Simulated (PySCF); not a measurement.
Gas-phase reaction: SnH4 + 2 OH → SnH2 + 2 H2O

Energies from PySCF (xtb for GFN2), thermal terms from the rigid-rotor harmonic-oscillator model, ideal gas at 1 bar. † marks an energy on the PBE0/def2-TZVP geometry and frequencies; other levels use their own. MP2 and CCSD(T) freeze the core. Open shells (unrestricted): OH (multiplicity 2, electronic degeneracy 4); the rest are closed-shell singlets. GFN2 has no spin-polarisation term. Spin-orbit splitting is ignored; it lowers the true energy and changes the entropy of OH. Sn: scalar-relativistic def2 core potential, no spin-orbit coupling. SnH2: computed as isolated molecules; such fragments, hydroxides, amides, oligomers or adducts are transient or little studied in the gas. MP2 isn't extrapolated to the basis-set limit; its ΔH°(298 K) is -447.3 kJ in def2-SVP and -498.8 kJ in def2-TZVPP. CCSD(T) isn't extrapolated to the basis-set limit; its ΔH°(298 K) is -413.8 kJ in def2-SVP and -445.9 kJ in def2-TZVPP. The harmonic model lacks anharmonicity and excited electronic states, which grow with temperature; levels with a mode under 35 cm⁻¹ are left out.

| level | ΔE electronic, kJ | ΔH°(298 K), kJ | ΔS°(298 K), J/K | ΔG°(1600 K), kJ |
|---|---|---|---|---|
| BLYP/def2-TZVP† | -494 | -468 | 10 | -466 |
| CCSD(T)/def2-TZVPP† | -472 | -446 | 10 | -444 |
| GFN2-xTB | -781 | -761 | 12 | -765 |
| MP2/def2-SVP† | -474 | -447 | 10 | -446 |
| MP2/def2-TZVPP† | -525 | -499 | 10 | -497 |
| PBE/def2-SVP | -488 | -462 | 10 | -460 |
| PBE0/def2-QZVP† | -476 | -450 | 10 | -448 |
| PBE0/def2-SVP† | -455 | -428 | 10 | -427 |
| r2SCAN/def2-TZVP† | -451 | -425 | 10 | -423 |
| ωB97M-V/def2-TZVP† | -474 | -448 | 10 | -446 |
ΔH° is lowest at GFN2-xTB and highest at r2SCAN/def2-TZVP†. No reference value is set beside these.
